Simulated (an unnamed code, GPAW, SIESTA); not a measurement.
## One structure in several programs: BaCuTeF (P1, 8 atoms in the cell)

Self-consistent single point.

```xyz
8
Lattice="4.4488 0.0000 0.0000 0.0000 4.4488 0.0000 0.0000 0.0000 9.5267" Properties=species:S:1:pos:R:3 pbc="T T T"
Ba    -0.0067     2.1820     6.2600
Ba     2.2127    -0.0042     3.3400
Cu    -0.0340     0.0010    -0.0177
Cu     2.1751     2.2448    -0.0054
Te     2.2265     0.0391     7.9439
Te     0.1059     2.2872     1.5126
F      2.1841     2.1897     4.7693
F      0.0340    -0.0420     4.7774
```

Shared settings, as the unnamed code writes them: kpoints.mp_grid.grid = 4 4 2; scf.occupations.method = fixed. Potentials and cutoffs stand in the table.

| code | model | pressure (GPa) | largest force (eV/Å) | gap on the mesh (eV) | cutoff |
|---|---|---|---|---|---|
| unnamed code | PBEsol, PAW files made with PBE | -3.23 | 0.496 | 1.030 | 420 eV |
| SIESTA | GGA PBEsol, numerical atomic orbitals DZP, PseudoDojo PBEsol standard norm-conserving potentials (rewritten from UPF to PSML) | -1.28 | 0.738 | 1.603 | grid 300 Ry |
| GPAW | PBEsol, GPAW PAW datasets PBEsol (made by gpaw-setup) | – | 0.506 | 1.055 | 900 eV |

Size of the force on each atom (eV/Å): Sizes of forces hide their directions.

```
code      Ba1    Ba2    Cu3    Cu4    Te5    Te6     F7     F8
------  -----  -----  -----  -----  -----  -----  -----  -----
unnamed  0.129  0.234  0.083  0.311  0.416  0.496  0.138  0.139
SIESTA  0.435  0.671  0.155  0.464  0.340  0.738  0.195  0.193
GPAW    0.169  0.311  0.085  0.314  0.421  0.506  0.151  0.152
```

A dash marks a value that a program does not give, or that is left out as unsure.

Gaps are read on the mesh.

On the unnamed code's run: spin-orbit coupling is off.

The spread over the programs that give each value: pressure within 1.95 GPa; largest force within 0.242 eV/Å; gap on the mesh within 0.573 eV.

SIESTA uses small atom-centred bases, whose incompleteness enters pressures, forces and empty levels differently from a plane-wave cutoff. The unnamed code's pressure is given at a fixed set of plane waves, as the other plane-wave codes print theirs; with its correction for the finite basis it is -3.11 GPa. The pressure of GPAW is left out: its cutoff lies under the one at which its stress was checked. In the gap, SIESTA (by 0.560) lies more than 0.12 eV from the median of the plane-wave programs. In the force vectors, SIESTA (by 0.411) lies more than 0.08 eV/Å from the median of the plane-wave programs.

On the base mesh (3 3 2) the same programs gave: the unnamed code pressure -3.13 GPa, gap on the mesh 1.021 eV; GPAW gap on the mesh 1.046 eV; SIESTA pressure -1.19 GPa, gap on the mesh 1.593 eV.

The starting cell comes from a database of computed structures (which also holds hypothetical and non-ambient phases and stackings), without a prior relaxation at this level. Its atoms were displaced at random from the sites of space group no. 129.

Left out of this page: CP2K (unsound by tests on forces, stress, charge or solver warnings).

Keys are those of the unnamed code.
